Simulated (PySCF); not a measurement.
The aim was a calculation of HBN, charge +1, singlet, geometry from GFN2-xTB (a state made from the parent by changing its charge) with PySCF with HF/def2-SVP.

Here is a job for PySCF.
```python
from pyscf import gto, scf

mol = gto.Mole()
mol.atom = '''
B    -0,00000000   -0.00000000   -0.83000419
N     0.00000000    0.00000000    0.39090477
H     0.00000000    0.00000000    1.41368758
'''
mol.basis = 'def2-svp'
mol.charge = 1
mol.verbose = 4
mol.build()

mf = scf.RHF(mol)
mf.kernel()
mf.analyze()
```

What the program printed (banner, timings and long lists left out):

```
PySCF version 2.14.0

[INPUT] verbose = 4
[INPUT] num. atoms = 3
[INPUT] num. electrons = 12
[INPUT] charge = 1
[INPUT] spin (= nelec alpha-beta = 2S) = 0
[INPUT] symmetry False subgroup None
[INPUT] Mole.unit = angstrom
[INPUT] Symbol           X                Y                Z      unit          X                Y                Z       unit  Magmom
[...]
nuclear repulsion = 52.8736911909789
number of shells = 15
number of NR pGTOs = 55
number of NR cGTOs = 33
basis = def2-svp
ecp = {}

******** <class 'pyscf.scf.hf.RHF'> ********
method = RHF
initial guess = minao
damping factor = 0
level_shift factor = 0
DIIS = <class 'pyscf.scf.diis.CDIIS'>
diis_start_cycle = 1
diis_space = 8
diis_damp = 0
SCF conv_tol = 1e-09
SCF conv_tol_grad = None
SCF max_cycles = 50
direct_scf = True
direct_scf_tol = 1e-13
Set gradient conv threshold to 3.16228e-05
Initial guess from minao.
init E= -75.4900838509665
[...]
cycle= 1 E= -70.7538897411318  delta_E= 4.74  |g|= 0.501  |ddm|= 6.43
[...]
cycle= 2 E= -70.8012846175194  delta_E= -0.0474  |g|= 0.0779  |ddm|= 0.843
[...]
cycle= 3 E= -70.8033577001171  delta_E= -0.00207  |g|= 0.0156  |ddm|= 0.195
[...]
cycle= 4 E= -70.8034741118693  delta_E= -0.000116  |g|= 0.00322  |ddm|= 0.0459
[...]
cycle= 5 E= -70.8034790917883  delta_E= -4.98e-06  |g|= 0.000694  |ddm|= 0.00636
[...]
cycle= 6 E= -70.8034794147162  delta_E= -3.23e-07  |g|= 7.36e-05  |ddm|= 0.00243
[...]
cycle= 7 E= -70.8034794165752  delta_E= -1.86e-09  |g|= 1.71e-05  |ddm|= 0.000348
[...]
cycle= 8 E= -70.80347941664  delta_E= -6.47e-11  |g|= 1.89e-06  |ddm|= 3.13e-05
[...]
Extra cycle  E= -70.8034794166418  delta_E= -1.85e-12  |g|= 5.73e-07  |ddm|= 6.13e-06
converged SCF energy = -70.8034794166418
**** SCF Summaries ****
Total Energy =                         -70.803479416641807
Nuclear Repulsion Energy =              52.873691190978917
One-electron Energy =                 -181.410334586586373
Two-electron Energy =                   57.733163978965649
Two-electron Coulomb Energy =           69.279079798844649
DFT Exchange-Correlation Energy =      -11.545915819878999
HOMO-LUMO gap [eV] =                    17.028862572108064
**** MO energy ****
[...]
 ** Mulliken pop on meta-lowdin orthogonal AOs  **
 ** Mulliken pop  **
[...]
 ** Mulliken atomic charges  **
charge of    0B =      0.98174
charge of    1N =     -0.34769
charge of    2H =      0.36596

WARN: System has nonzero charge 1; the dipole moment is origin-dependent.
Location of origin: [0. 0. 0.]

Dipole moment(X, Y, Z, Debye): -0.00000, -0.00000,  2.87528
```

Why isn't this the intended calculation, and what should change?

A coordinate of atom 1 has a decimal comma. The run ends without an error, but with the wrong result: -70.80348 Eh against -79.16021 Eh for the correct input (8.36 Eh). Signs: nuclear repulsion 52.87 Eh in place of 19.97 Eh. Mend: use a decimal point.
```diff
 mol.atom = '''
-B    -0,00000000   -0.00000000   -0.83000419
+    B    -0.00000000   -0.00000000   -0.83000419
```
